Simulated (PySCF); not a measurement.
Gas-phase reaction: 2 WF₆ + HO₂ + HF = 2 WF₅OH + 3 F

Method: PySCF energies plus ideal-gas RRHO corrections (1 bar). † marks an energy on the PBE0/def2-TZVP geometry and frequencies. MP2 and CCSD(T) freeze the core. Open shells (unrestricted): HO₂ (multiplicity 2), F (multiplicity 2); the rest are closed-shell singlets. Spin-orbit splitting is ignored; it lowers the true energy and changes the entropy of F. B3LYP is the form with VWN-RPA correlation. W: scalar-relativistic def2 core potential, no spin-orbit coupling. WF₅OH: computed as isolated molecules; such fragments, hydroxides, amides, oligomers or adducts are transient or little studied in the gas. MP2 isn't extrapolated to the basis-set limit. CCSD(T) isn't extrapolated to the basis-set limit. Warning, large T1 diagnostic: WF₅OH, WF₆ (CCSD(T)/def2-SVP†).

| level | ΔH°(298 K), kJ |
|---|---|
| B3LYP/def2-TZVP† | ___ |
| BLYP/def2-TZVP† | 650 |
| CCSD(T)/def2-SVP† | ___ |
| M06-2X/def2-TZVP† | ___ |
| MP2/def2-SVP† | 532 |
| PBE/def2-TZVP† | 674 |
| PBE0/def2-QZVP† | ___ |
| PBE0/def2-SVP† | 567 |
| r2SCAN/def2-TZVP† | 602 |
| ωB97M-V/def2-TZVP† | 585 |

Question: Complete the blanks.

Answer: 
- B3LYP/def2-TZVP†, ΔH°(298 K), kJ: 589
- CCSD(T)/def2-SVP†, ΔH°(298 K), kJ: 503
- M06-2X/def2-TZVP†, ΔH°(298 K), kJ: 560
- PBE0/def2-QZVP†, ΔH°(298 K), kJ: 593
